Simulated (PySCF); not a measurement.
Gas-phase reaction: 3 SiI₄ + 3 H₂ → 6 I₂ + c-Si₃H₆

Energies from PySCF, thermal terms from the rigid-rotor harmonic-oscillator model, ideal gas at 1 bar. † marks an energy on the PBE0/def2-TZVP geometry and frequencies. MP2 and CCSD(T) freeze the core. All species are closed-shell singlets. I: scalar-relativistic def2 core potential, no spin-orbit coupling. c-Si₃H₆: computed as isolated molecules; such fragments, hydroxides, amides, oligomers or adducts are transient or little studied in the gas. MP2 isn't extrapolated to the basis-set limit. CCSD(T) isn't extrapolated to the basis-set limit.

| level | ΔH°(298 K), kJ |
|---|---|
| CCSD(T)/def2-SVP† | 961 |
| M06-2X/def2-TZVP† | 1047 |
| MP2/def2-TZVPP† | [?] |
| PBE/def2-TZVP† | 943 |
| PBE0/def2-SVP† | [?] |
| r2SCAN/def2-TZVP† | 1033 |
| ωB97X-V/def2-TZVP† | [?] |

Some entries are withheld; supply them.


- MP2/def2-TZVPP†, ΔH°(298 K), kJ: 1224
- PBE0/def2-SVP†, ΔH°(298 K), kJ: 965
- ωB97X-V/def2-TZVP†, ΔH°(298 K), kJ: 1011
